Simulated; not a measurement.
MD summary: Li$_{2}$O near 860 K

System: Li2O (antifluorite type), cell Li64O32, with the crystal as the starting point [in the run: it stayed crystalline; mean temperature 846 K (target 860 K); density 1.92 g/cm³, volume +5 % from the start crystal's].

The numbers are results of r2SCAN (plane waves, PAW), not measurements.

* **number of atoms**: 96
* **time step**: 1.5 fs; target pressure 0 GPa
* **sampled time**: 1.5 ps (NVE); in preparation the cell's shape was held
* **plane-wave cutoff**: 500 eV
* **k-points**: Γ only
* **Fermi-Dirac width**: 0.074 eV
* **spin**: not polarised; no spin-orbit coupling

mean temperature: 846 ± 2 K
mean pressure: 0.28 ± 0.07 GPa
volume per atom: 8.6 Å³
density: 1.92 g/cm³
first peak of g(Li-Li): 2.33 Å, height 2.8
first minimum of g(Li-Li): near 2.8 Å
first peak of g(Li-O): 1.95 Å, height 5.0
first minimum of g(Li-O): near 3.0 Å (within a stretch where g is nil)
first peak of g(O-O): 3.31 Å, height 5.7
coordination of Li (bonds up to Li-Li 2.78, Li-O 3.02 Å): 10.07 (10-fold 84 %, 11-fold 10 %, 9-fold 5 %)
coordination of O (bonds up to Li-O 3.02 Å): 8.00 (8-fold 100 %)
Li-Li-O angle: mean 90°, spread 36°, most frequent near 52°
O-Li-O angle: mean 109°, spread 8°, most frequent near 110°
Li-Li-Li angle: mean 105°, spread 32°, most frequent near 88°
Li-O-Li angle: mean 101°, spread 34°, most frequent near 70°
mean vibrational (phonon) frequency: 12.5 THz
list of vibrational (phonon) peaks (above a quarter of the tallest; of peaks within two resolution widths the taller alone): 8.3, 11.2, 16.2 THz (resolution 1.4 THz)
Kohn-Sham gap at the supercell's Γ point, along the run: mean 4.91 eV, spread 0.13, from 4.45 to 5.18 eV

Preparation at the same level, by Langevin dynamics: warm 0.06 ps at 860 K; settle 0.33 ps at 860 K, volume free; hold 0.09 ps at 860 K. A crystal that survives a few picoseconds in a small periodic cell needn't be the stable phase at this temperature. Nuclei are classical, so zero-point motion is missing. On the run's last frame a denser k-mesh moved the forces by 0.003 eV/Å rms, the static pressure by -0.03 GPa and the free energy by -2 meV/atom, which is about how far such values are converged. Warnings of the run: stress scf threshold loose, symmetry auto disabled.

Averages come from a short run of a small periodic cell.
